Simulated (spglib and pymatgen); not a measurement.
## Sr₂TbGaCu₂O₇ in Ima2

Space group Ima2 (No. 46); a = 23.200 Å, b = 5.536 Å, c = 5.416 Å, α = 90.00°, β = 90.00°, γ = 90.00°

```
atom  site  symmetry       x       y       z
----  ----  --------  ------  ------  ------
Sr      8c         1  0.1515  0.4817  0.4985
Tb      4a       ..2  0.0000  0.0000  0.0005
Ga      4b       m..  0.7500  0.0691  0.4620
Cu      8c         1  0.0716  0.5010  0.0008
O       4b       m..  0.7500  0.1165  0.1097
O       8c         1  0.0640  0.7501  0.2509
O       8c         1  0.0618  0.2486  0.2497
O       8c         1  0.1770  0.4532  0.0292
```

Problem. Do the factor-group analysis of the Γ-point phonons.

Solution. Point group mm2, 26 atoms in the primitive cell, 78 modes. Γ = 20A1 + 18A2 + 19B1 + 21B2. Acoustic: A1 + B1 + B2. IR active: 19A1 + 18B1 + 20B2. Raman active: 19A1 + 18A2 + 18B1 + 20B2. Silent: none. (Labels as in phonopy's character tables, standard setting.)

The structure is the DFT-relaxed one (GGA, GGA+U or r2SCAN) of Materials Project entry mp-541327. Worked out with spglib and pymatgen to 0.01 Å.
